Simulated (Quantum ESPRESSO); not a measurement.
# Habitual settings against a tight run: LiMg (P1, 6 atoms in the cell)

Self-consistent single point.

```yaml
crystal:
  lattice:
    - [4.59991, -2.70701, 0.00000]
    - [4.59991, 2.70701, 0.00000]
    - [-2.96574, 0.00000, 5.02210]
  atoms:
    - { symbol: Li, position: [0.01656, 0.65917, 0.00279] }
    - { symbol: Li, position: [0.33696, 0.99267, 0.99664] }
    - { symbol: Li, position: [0.48909, 0.50946, 0.49448] }
    - { symbol: Mg, position: [0.66453, 0.33833, 0.00694] }
    - { symbol: Mg, position: [0.82824, 0.82982, 0.49783] }
    - { symbol: Mg, position: [0.16463, 0.17055, 0.50133] }
```

Computed with LDA (PZ), GBRV 1.5 ultrasoft (LDA) pseudopotentials (plane waves; Quantum ESPRESSO).

Base settings: ecutwfc = 40 Ry; ecutrho = 200 Ry; occupations = smearing; smearing = cold; degauss = 0.0099958 Ry; potentials = {Li: li_lda_v1.4.uspp.F.UPF, Mg: mg_lda_v1.4.uspp.F.UPF}; K_POINTS = automatic 6 6 5 0 0 0; conv_thr = 1e-11 Ry; mixing_beta = 0.5.

Tight run (finer mesh or higher cutoff; not a proven limit): ecutwfc: 40 Ry → 56 Ry; ecutrho: 200 Ry → 280 Ry; conv_thr: 1e-11 Ry → 7.3e-11 Ry; K_POINTS: automatic 6 6 5 0 0 0 → automatic 9 9 7 0 0 0. It gave Fermi level (on the code's own zero) 3.25 eV; pressure -1.32 GPa; largest force (vector length) 0.183 eV/Å.

Quick runs, as changes from the base:
- A: the base itself
- B: ecutwfc: 40 Ry → 32 Ry; ecutrho: 200 Ry → 256 Ry; smearing: cold → fd; pseudopotentials: {Li: li_lda_v1.4.uspp.F.UPF, Mg: mg_lda_v1.4.uspp.F.UPF} → {Li: li_pbe_v1.4.uspp.F.UPF, Mg: Mg.pbe-n-kjpaw_psl.0.3.0.UPF}; K_POINTS: automatic 6 6 5 0 0 0 → automatic 2 2 2 0 0 0; input_dft: default → pbesol [PBEsol]
- C: ecutwfc: 40 Ry → 24 Ry; ecutrho: 200 Ry → 192 Ry; conv_thr: 1e-11 Ry → 7.3e-06 Ry; pseudopotentials: {Li: li_lda_v1.4.uspp.F.UPF, Mg: mg_lda_v1.4.uspp.F.UPF} → {Li: li_pbe_v1.4.uspp.F.UPF, Mg: Mg.pbe-n-kjpaw_psl.0.3.0.UPF}; K_POINTS: automatic 6 6 5 0 0 0 → automatic 6 6 6 0 0 0; input_dft: default → pbesol [PBEsol]
- D: ecutwfc: 40 Ry → 20 Ry; ecutrho: 200 Ry → 100 Ry; smearing: cold → mp; conv_thr: 1e-11 Ry → 7.3e-06 Ry; K_POINTS: automatic 6 6 5 0 0 0 → automatic 2 2 2 0 0 0
- E: ecutwfc: 40 Ry → 24 Ry; ecutrho: 200 Ry → 120 Ry; conv_thr: 1e-11 Ry → 7.3e-05 Ry; K_POINTS: automatic 6 6 5 0 0 0 → automatic 3 3 3 1 1 1
- F: ecutwfc: 40 Ry → 20 Ry; ecutrho: 200 Ry → 100 Ry; K_POINTS: automatic 6 6 5 0 0 0 → automatic 8 8 8 0 0 0

Energies are extrapolated to zero smearing width, which holds to low order in the width alone (under cold and Methfessel-Paxton smearing the free energy itself is taken).

Dashes: energy of B, C, another energy zero; time of B, C, D, E, under 30 s.

† marks runs with another functional, U, potentials or spin treatment: their distance from the tight run is not a convergence error alone.

The count of work is k-points × plane waves × bands × iterations; it is no time. Core times come from one kind of shared machine and are given to one figure; runs under 30 s give none.

The starting cell comes from a database of computed structures (which also holds hypothetical and non-ambient phases and stackings), without a prior relaxation at this level. Its atoms were displaced at random from the sites of space group no. 5.

```tsv
run	energy less tight (meV/atom)	pressure less tight (GPa)	largest miss in a force vector (eV/Å)	count of work / tight	core time / tight (rough)
A	-0.8	-0.03	0.009	0.20	0.3
B†	–	1.54	0.129	0.0061	–
C†	–	-1.98	0.026	0.030	–
D	3599.2	-121.25	0.211	0.0038	–
E	821.6	-38.57	0.074	0.0063	–
F	3433.5	-120.71	0.012	0.20	0.2
```

Among the runs at the tight run's level, the energy misses run from 0.8 to 3599.2 meV/atom.
